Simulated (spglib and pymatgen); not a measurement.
NbCoO4: a form to analyse

Space group C2/m (No. 12); a = 12.258 Å, b = 3.841 Å, c = 6.552 Å, α = 90.00°, β = 107.88°, γ = 90.00°

| atom | site | symmetry | x | y | z |
|---|---|---|---|---|---|
| Nb | 4i | m | 0.1048 | 0.0000 | 0.2380 |
| Co | 4i | m | 0.2959 | 0.5000 | 0.1719 |
| O | 4i | m | 0.0570 | 0.0000 | 0.8638 |
| O | 4i | m | 0.2628 | 0.0000 | 0.1373 |
| O | 4i | m | 0.1416 | 0.0000 | 0.5276 |
| O | 4i | m | 0.1441 | 0.5000 | 0.2016 |

**Question.** Treat the ions as point charges Nb +5, Co +3, O -2: what are the Madelung potentials and the lattice sum per formula unit?

**Answer.** Ewald energy -285.53 eV per NbCoO4 (-27549 kJ/mol). Potentials: Nb (4i) -49.70 V, Co (4i) -38.17 V, O (4i at 0.057, 0.000, 0.864) 26.80 V, O (4i at 0.263, 0.000, 0.137) 24.79 V, O (4i at 0.142, 0.000, 0.528) 24.40 V, O (4i at 0.144, 0.500, 0.202) 28.03 V (zero of potential: the cell average). This is the point-charge term alone, without repulsion, polarisation or covalency.

The structure is the DFT-relaxed one (GGA, GGA+U or r2SCAN) of Materials Project entry mp-31518. Worked out with spglib and pymatgen to 0.01 Å.
